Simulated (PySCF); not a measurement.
Gas-phase reaction: 3 SiH2 = c-Si3H6

Energies from PySCF, thermal terms from the rigid-rotor harmonic-oscillator model, ideal gas at 1 bar. † marks an energy on the PBE0/def2-TZVP geometry and frequencies. CCSD(T) freezes the core. All species are closed-shell singlets. c-Si3H6: computed as isolated molecules; such fragments, hydroxides, amides, oligomers or adducts are transient or little studied in the gas. CCSD(T) isn't extrapolated to the basis-set limit.

CCSD(T)/def2-TZVPP† gives ΔH°(298 K) = -527 kJ.

### Question
What do HF/def2-TZVP†, CCSD(T)/def2-SVP†, PBE/def2-TZVP† give?

### Answer
HF/def2-TZVP†: -463 kJ; CCSD(T)/def2-SVP†: -501 kJ; PBE/def2-TZVP†: -583 kJ. For scale, ΔH°(298 K) is -527 kJ at this level, -524 kJ at ωB97M-V/def2-TZVP†, and runs from -665 to -328 kJ over the 20 levels computed.
